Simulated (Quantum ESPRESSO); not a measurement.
Quantum ESPRESSO run on PtSe2 (P-3m1, 3 atoms in the cell): self-consistent single point

Level of theory: PBE, PSlibrary ultrasoft (PBE) pseudopotentials (plane waves; Quantum ESPRESSO).

The input file:

```fortran
&CONTROL
   calculation = 'scf'
   prefix = 'ptse2'
   outdir = './tmp'
   pseudo_dir = './'
   tprnfor = .true.
   tstress = .true.
/
&SYSTEM
   ibrav = 4
   A = 3.63749603
   C = 4.95401600
   nat = 3
   ntyp = 2
   ecutwfc = 45
   ecutrho = 450
   occupations = 'smearing'
   smearing = 'fd'
   degauss = 0.00147
/
&ELECTRONS
   conv_thr = 1.0e-11
/
ATOMIC_SPECIES
Pt   195.0840  Pt.pbe-n-rrkjus_psl.1.0.0.UPF
Se    78.9710  Se.pbe-n-rrkjus_psl.1.0.0.UPF
ATOMIC_POSITIONS {crystal}
Pt    0.00000000    0.00000000    0.00000000
Se    0.33333333    0.66666667    0.25500000
Se    0.66666667    0.33333333    0.74500000
K_POINTS {automatic}
8 8 5  0 0 0
```

Log, with long lists cut:

```
     file Pt.pbe-n-rrkjus_psl.1.0.0.UPF: wavefunction(s)  6S renormalized
     G-vector sticks info
     --------------------
     sticks:   dense  smooth     PW     G-vecs:    dense   smooth      PW
     Sum        1483     583    169                61701    15693    2529

     bravais-lattice index     =            4
     lattice parameter (alat)  =       6.8739  a.u.
     unit-cell volume          =     383.0802 (a.u.)^3
     number of atoms/cell      =            3
     number of atomic types    =            2
     number of electrons       =        22.00
     number of Kohn-Sham states=           15
     kinetic-energy cutoff     =      45.0000  Ry
     charge density cutoff     =     450.0000  Ry
     scf convergence threshold =      1.0E-11
     mixing beta               =       0.7000
     number of iterations used =            8  plain     mixing
     Exchange-correlation= PBE
                           (   1   4   3   4   0   0   0)

     crystal axes: (cart. coord. in units of alat)
               a(1) = (   1.000000   0.000000   0.000000 )
               a(2) = (  -0.500000   0.866025   0.000000 )
               a(3) = (   0.000000   0.000000   1.361930 )

     reciprocal axes: (cart. coord. in units 2 pi/alat)
               b(1) = (  1.000000  0.577350 -0.000000 )
               b(2) = (  0.000000  1.154701  0.000000 )
               b(3) = (  0.000000 -0.000000  0.734252 )

     ./Pt.pbe-n-rrkjus_psl.1.0.0.UPF
     Pseudo is Ultrasoft + core correction, Zval = 10.0
     Using radial grid of 1277 points,  6 beta functions with:
     Q(r) pseudized with 0 coefficients

     ./Se.pbe-n-rrkjus_psl.1.0.0.UPF
     Pseudo is Ultrasoft + core correction, Zval =  6.0
     Using radial grid of 1211 points,  4 beta functions with:
     Q(r) pseudized with 0 coefficients

     atomic species   valence    mass     pseudopotential
     Pt               10.00   195.08400     Pt( 1.00)
     Se                6.00    78.97100     Se( 1.00)

     12 Sym. Ops., with inversion, found

   Cartesian axes

     site n.     atom                  positions (alat units)
         1        Pt     tau(   1) = (   0.0000000   0.0000000   0.0000000  )
         2        Se     tau(   2) = (  -0.0000000   0.5773503   0.3472922  )
         3        Se     tau(   3) = (   0.5000000   0.2886751   1.0146381  )

     number of k points=    40  Fermi-Dirac smearing, width (Ry)=  0.0015
                       cart. coord. in units 2pi/alat
        k(    1) = (   0.0000000   0.0000000   0.0000000), wk =   0.0062500
        k(    2) = (   0.0000000   0.0000000   0.1468504), wk =   0.0125000
        k(    3) = (   0.0000000   0.0000000   0.2937008), wk =   0.0125000
   [... 37 lines left out ...]

     Dense  grid:    61701 G-vectors     FFT dimensions: (  48,  48,  64)

     Smooth grid:    15693 G-vectors     FFT dimensions: (  30,  30,  40)

     Initial potential from superposition of free atoms

     starting charge      21.9997, renormalised to      22.0000

     Self-consistent Calculation

     iteration #  1     ecut=    45.00 Ry     beta= 0.70
     Davidson diagonalization with overlap
     ethr =  1.00E-02,  avg # of iterations =  4.4

     total energy              =    -106.90657307 Ry
     estimated scf accuracy    <       0.23216658 Ry

     iteration #  2     ecut=    45.00 Ry     beta= 0.70
     Davidson diagonalization with overlap
     ethr =  1.06E-03,  avg # of iterations =  3.2

     total energy              =    -106.91893257 Ry
     estimated scf accuracy    <       0.79258610 Ry

     iteration #  3     ecut=    45.00 Ry     beta= 0.70
     Davidson diagonalization with overlap
     ethr =  1.06E-03,  avg # of iterations =  2.1

     total energy              =    -107.04380402 Ry
     estimated scf accuracy    <       0.00263958 Ry

   [... 8 blocks of this kind left out ...]

     iteration # 12     ecut=    45.00 Ry     beta= 0.70
     Davidson diagonalization with overlap
     ethr =  1.41E-12,  avg # of iterations =  2.1

     total energy              =    -107.04704301 Ry
     estimated scf accuracy    <          3.3E-11 Ry

     iteration # 13     ecut=    45.00 Ry     beta= 0.70
     Davidson diagonalization with overlap
     ethr =  1.51E-13,  avg # of iterations =  3.5

     End of self-consistent calculation

          k = 0.0000 0.0000 0.0000 (  1945 PWs)   bands (ev):

    -5.0403  -1.8478   3.4208   4.3266   4.3266   6.8902   6.8902   8.4246
    10.1876  10.1876  11.7923  12.7403  12.7403  14.7145  15.9509

          k = 0.0000 0.0000 0.1469 (  1988 PWs)   bands (ev):

    -4.8720  -2.2863   4.0333   4.3466   4.3466   6.8756   6.8756   8.3824
     9.9836   9.9836  10.9131  13.0975  13.0975  15.0594  16.8223

   [... 38 blocks of this kind left out ...]

     the Fermi energy is    11.3850 ev

!    total energy              =    -107.04704301 Ry
     estimated scf accuracy    <          2.6E-12 Ry
     smearing contrib. (-TS)   =      -0.00011267 Ry
     internal energy E=F+TS    =    -107.04693034 Ry

     The total energy is F=E-TS. E is the sum of the following terms:
     one-electron contribution =       3.25073030 Ry
     hartree contribution      =      15.32809965 Ry
     xc contribution           =     -36.96485763 Ry
     ewald contribution        =     -88.66090265 Ry

     convergence has been achieved in  13 iterations

     Forces acting on atoms (cartesian axes, Ry/au):

     atom    1 type  1   force =     0.00000000    0.00000000    0.00000000
     atom    2 type  2   force =    -0.00000000   -0.00000000    0.05471438
     atom    3 type  2   force =     0.00000000    0.00000000   -0.05471438

     Total force =     0.077378     Total SCF correction =     0.000004

          total   stress  (Ry/bohr**3)                   (kbar)     P=      185.98
   0.00141506   0.00000000   0.00000000          208.16        0.00        0.00
   0.00000000   0.00141506   0.00000000            0.00      208.16        0.00
   0.00000000   0.00000000   0.00096259            0.00        0.00      141.60

   JOB DONE.
```

The run converged in 13 iterations.

The starting cell has typed, rounded lattice constants, without a prior relaxation at this level. Its lattice was rescaled by a random factor within 2.5 % of one. Spin polarisation is off. With a pressure of about 19 GPa the cell is away from its equilibrium volume at this level. Forces in this geometry exceed 1 eV/Å.
